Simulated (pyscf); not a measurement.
Single points on ωB97X-D3(BJ)/def2-SVP structures (PySCF, gas phase). MP2 and CC: frozen core, UHF for open shells. ΔMP2 is the change of the MP2 total energy from the triple- to the quadruple-zeta basis.

SMILES: [F][Al]([F])[AlH2]
```xyz
6

F      0.8523    -0.2070    -1.6789
Al    -0.3479     0.6217    -0.8695
F     -1.3121     1.5907    -1.8253
Al    -0.6838     0.4227     1.6359
H     -1.6524    -0.6865     2.2321
H      0.0715     1.4057     2.6295
```

Problem. How much does it cost (ΔH, 298 K, CCSD(T)/def2-TZVPP + ΔMP2(QZVPP)) to split `[F][Al]([F])[AlH2]` at its Al–Al bond into [F–Al–F]• + AlH₂•?

Solution. Al–Al to [F–Al–F]• + AlH₂•: 65.6 kcal/mol. The radicals are drawn with the spin at the cut bond; how far it spreads was not checked. The CCSD(T) − MP2 part came from the unnamed code, without density fitting, on the same reference.
